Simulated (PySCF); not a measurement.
Gas-phase reaction: BH3 + 3 O = B(OH)3

Computed with PySCF and rigid-rotor harmonic-oscillator thermochemistry at 1 bar. † marks an energy on the PBE0/def2-TZVP geometry and frequencies; other levels use their own. MP2 and CCSD(T) freeze the core. Open shells (unrestricted): O (multiplicity 3); the rest are closed-shell singlets. Spin-orbit splitting is ignored; it lowers the true energy and changes the entropy of O. MP2 isn't extrapolated to the basis-set limit. CCSD(T) isn't extrapolated to the basis-set limit.

PBE/def2-SVP gives ΔH°(298 K) = -1946 kJ.

What do CCSD(T)/def2-SVP†, MP2/def2-TZVPP†, PBE0/def2-SVP† give?

CCSD(T)/def2-SVP†: -1724 kJ; MP2/def2-TZVPP†: -1900 kJ; PBE0/def2-SVP†: -1846 kJ. For scale, ΔH°(298 K) is -1946 kJ at this level, -1838 kJ at ωB97M-V/def2-TZVP†, and runs from -2712 to -1104 kJ over the 20 levels computed († marks an energy on the PBE0/def2-TZVP geometry).
